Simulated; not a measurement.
Output of an unnamed-code run (abridged):

```
WARN dft: RAYON_NUM_THREADS=1 ignored (pool sized by the plan → 1); use --threads N
basis.fft_grid_basis auto: the FFT boxes are laid along the combinations [[1, 0, 1], [0, 1, 1], [0, 0, 1]] of the cell's own vectors, 4.313, 4.313 and 8.041 Å …
Pseudopotentials: kind: paw
Pseudopotential: Cs, paw, valence charge 9
Pseudopotential: Mg, paw, valence charge 10
Pseudopotential: H, paw, valence charge 1
Crystal: 7 atoms, lattice volume = 138.378 Å³
Basis set: ecut = 420.4159175005146 eV, 2697 PW (Γ), FFT grids on a1+a3, a2+a3, a3
Bands: 23, of which v1, the nominal top of the filled ones, is band 16 counted from 1 (15 counted from 0)
Symmetry: 16 space group operations
Space group: I4/mmm (ITA 139), of the structure as read, at distance tolerance 5.2e-5 Å
k-points: 59 of 512
PAW frozen core: Cs, regenerated for the run's functional, and the local potential with it
PAW frozen core: Mg, regenerated for the run's functional, and the local potential with it
Initial density: superposition of atomic densities (neutral atoms: chi_scale 0, normalization atom), corrected by the library's trained network
Initial wavefunctions: pseudopotential atomic-orbital guess
Eigensolver: davidson
Functional: x = slater, c = lda
SCF iter   1: F=—  HF=-12975.946944 eV  |F-HF|=—  |Δ(HF+E_count)|=         —  Δρ=9.88e-3  dr2=1.24e-1  ethr=1.77e-3  ⟨swp⟩=4.1  Hψ=5395  notcnv=0  defer=282
all-band conjugate gradients solve this SCF's bands
preconditioner: auto → Resta (q_TF=auto, 2.137 Å⁻¹)
SCF iter   2: F=—  HF=-12975.906188 eV  |F-HF|=—  |Δ(HF+E_count)|=   4.08e-2  Δρ=3.93e-3  dr2=2.13e-2  ethr=3.87e-4  ⟨swp⟩=1.2  Hψ=1849  notcnv=0  defer=284
SCF iter   3: F=—  HF=-12975.898659 eV  |F-HF|=—  |Δ(HF+E_count)|=   7.53e-3  Δρ=4.61e-4  dr2=2.74e-4  ethr=6.66e-5  ⟨swp⟩=2.2  Hψ=1894  notcnv=0  defer=293
SCF iter   4: F=—  HF=-12975.898638 eV  |F-HF|=—  |Δ(HF+E_count)|=   2.06e-5  Δρ=1.14e-4  dr2=2.51e-5  ethr=8.55e-7  ⟨swp⟩=2.3  Hψ=1908  notcnv=0  defer=293
SCF iter   5: F=—  HF=-12975.898636 eV  |F-HF|=—  |Δ(HF+E_count)|=   2.37e-6  Δρ=3.85e-5  dr2=1.87e-6  ethr=7.84e-8  ⟨swp⟩=2.3  Hψ=1973  notcnv=0  defer=164
SCF iter   6: F=-12975.898637 eV  HF=-12975.898637 eV  |F-HF|=7.45e-9  |Δ(HF+E_count)|=   8.16e-7  Δρ=6.29e-6  dr2=8.70e-8  ethr=3.13e-10  ⟨swp⟩=10.3  Hψ=9204  notcnv=0
SCF 1 converged in 6 iterations: F = -12975.898637 eV  dr2 = 8.70e-8
SCF converged after 6 iterations
Free energy (F): -12975.898637 eV
Harris-Foulkes:  -12975.898637 eV  (|F-HF|=7.45e-9)
Internal energy: -12975.898637 eV  (E = F + TS)
E sigma→0 (E₀):  -12975.898637 eV
Fermi energy:    3.677993 eV
--- Per-component energies (eV) ---
  E_band       = -461.540797
  E_kinetic    = 412.843626
  E_local      = -2383.516539  (includes V_loc(G=0)·N_el)
  E_nonlocal   = 166.244245
  E_hartree    = 878.577908
  E_xc         = -409.911907
  E_vxc        = -337.028362  (∫ρ·V_xc dr)
  E_paw        = -10078.720938  (= ΣΔE_a)
  E_vpaw       = -77.236544  (= ΣTr[D̂ρ^β])
  E_aug_tail   = -0.004221  (compensation charges beyond the density's cutoff)
  E_ewald      = -1562.102402
  E_core_change = 0.691592  (= ΣΔE_core)
  E_smearing   = -0.000000  (= −TS)
  E_closure    = 0.000000  (closes the sum)
  Σ components = -12975.898637   (vs F -12975.898637, Δ=0.00e0)
--- Forces (eV/Å), atoms counted from 1 ---
  atom   1  Cs    -0.00000000     0.00000000    -0.18358163
  atom   2  Cs     0.00000000     0.00000000     0.18358163
  atom   3  Mg     0.00000000    -0.00000000    -0.00000000
  atom   4  H      0.00000000     0.00000000    -0.00000000
  atom   5  H      0.00000000    -0.00000000     0.00000000
  atom   6  H     -0.00000000    -0.00000000    -0.01949764
  atom   7  H      0.00000000    -0.00000000     0.01949764
  max |Σ_I F_I| component: 1.18e-16 eV/Å
--- Stress (GPa, compression-positive) ---
       -2.253035       0.000000       0.000000
        0.000000      -2.253035      -0.000000
        0.000000       0.000000      -2.115141
  P = ⅓ Tr σ = -2.2071 GPa (-22.071 kbar)
  The stress holds the Pulay correction. Without it, at fixed plane waves, as pw.x and ABINIT print it: P = -2.2518 GPa
--- Band table (eV; the first three rows and the last of 59) ---
  k-point 0: bands = ["-69.6496", "-37.0926", "-37.0926", "-37.0411", "-17.2842", "-17.1748", "-4.6978", "-3.8289", "-3.8289", "-3.7330", "-3.6645", "-3.6645", "-0.2741", "1.9756", "3.4579", "3.5384", "7.1935", "7.6642", "8.4842", "8.4842", [...]
  k-point 1: bands = ["-69.6496", "-37.0927", "-37.0927", "-37.0410", "-17.2640", "-17.1675", "-4.6204", "-4.0081", "-3.9278", "-3.8810", "-3.7535", "-3.6510", "0.0698", "2.2453", "3.2202", "3.5894", "6.7817", "7.4910", "8.9097", "9.0296", "9.1573", [...]
  k-point 2: bands = ["-69.6496", "-37.0929", "-37.0929", "-37.0410", "-17.2153", "-17.1506", "-4.4603", "-4.2043", "-4.1686", "-4.1527", "-3.9579", "-3.6653", "0.6914", "2.5667", "2.7567", "3.3113", "6.3395", "7.9709", "8.1504", "8.8365", "9.0999", [...]
  k-point 58: bands = ["-69.6496", "-37.0926", "-37.0926", "-37.0411", "-17.2624", "-17.1974", "-4.2787", "-4.2666", "-3.8641", "-3.8641", "-3.6261", "-3.6261", "0.1762", "1.7277", "3.0593", "3.4338", "7.9121", "8.1910", "8.1910", "8.2451", [...]
```

The structure:

```
CELL_PARAMETERS angstrom
     -2.15632     2.15632     7.44009
      2.15632    -2.15632     7.44009
      2.15632     2.15632    -7.44009
ATOMIC_POSITIONS crystal
  Cs 0.64632 0.64632 0.00000
  Cs 0.35368 0.35368 0.00000
  Mg 0.00000 0.00000 0.00000
  H  0.50000 0.00000 0.50000
  H  0.00000 0.50000 0.50000
  H  0.86915 0.86915 0.00000
  H  0.13085 0.13085 0.00000
```

### Question
Write an input that gives this output.

### Answer
Other spellings and defaults could give the same log, and not every line can be read from it. The input that was run (DFT, LDA (PW92), plane waves, default PAW files made with PBE):

Input for the unnamed code:
```yaml
# Cs2MgH4
crystal:
  lattice:
    - [-2.156325, 2.156325, 7.440089]
    - [2.156325, -2.156325, 7.440089]
    - [2.156325, 2.156325, -7.440089]
  atoms:
    - { symbol: Cs, position_ang: [-0.000000, 0.000000, 9.617357] }
    - { symbol: Cs, position_ang: [-0.000000, 0.000000, 5.262821] }
    - { symbol: Mg, position_ang: [0.000000, 0.000000, 0.000000] }
    - { symbol: H, position_ang: [0.000000, 2.156325, 0.000000] }
    - { symbol: H, position_ang: [2.156325, 0.000000, 0.000000] }
    - { symbol: H, position_ang: [-0.000000, 0.000000, 12.933107] }
    - { symbol: H, position_ang: [0.000000, -0.000000, 1.947071] }
basis:
  ecutwfc: 30.9 Ry
kpoints:
  mp_grid: { grid: [8, 8, 8] }
hamiltonian:
  xc: lda
  pseudopotentials: { kind: paw }
scf:
  occupations: { method: fixed }
output:
  forces: true
  eigenvalues: true
  stress: true
```

The starting cell comes from a database of computed structures (which also holds hypothetical and non-ambient phases and stackings), without a prior relaxation at this level. Its lattice was rescaled by up to half a per cent. The unnamed code's pressure includes its estimate of the finite-basis (Pulay) stress.

The unnamed code is a first-principles code.
